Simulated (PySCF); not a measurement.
Gas-phase reaction: Ga₂H₆ + 4 Cl₂ → 2 GaCl + 6 HCl

Energies from PySCF, thermal terms from the rigid-rotor harmonic-oscillator model, ideal gas at 1 bar. † marks an energy on the PBE0/def2-TZVP geometry and frequencies. CCSD(T) freezes the core. All species are closed-shell singlets. Ga: all electrons, no relativistic terms. Ga₂H₆: computed as isolated molecules; such fragments, hydroxides, amides, oligomers or adducts are transient or little studied in the gas. CCSD(T) isn't extrapolated to the basis-set limit.

M06-2X/def2-TZVP† gives ΔH°(298 K) = -847 kJ.

**Question.** What do ωB97X-V/def2-TZVP†, CCSD(T)/def2-TZVPP†, r2SCAN/def2-TZVP† give?

**Answer.** ωB97X-V/def2-TZVP†: -820 kJ; CCSD(T)/def2-TZVPP†: -866 kJ; r2SCAN/def2-TZVP†: -816 kJ. For scale, ΔH°(298 K) is -847 kJ at this level, -843 kJ at ωB97M-V/def2-TZVP†, and runs from -981 to -711 kJ over the 19 levels computed.
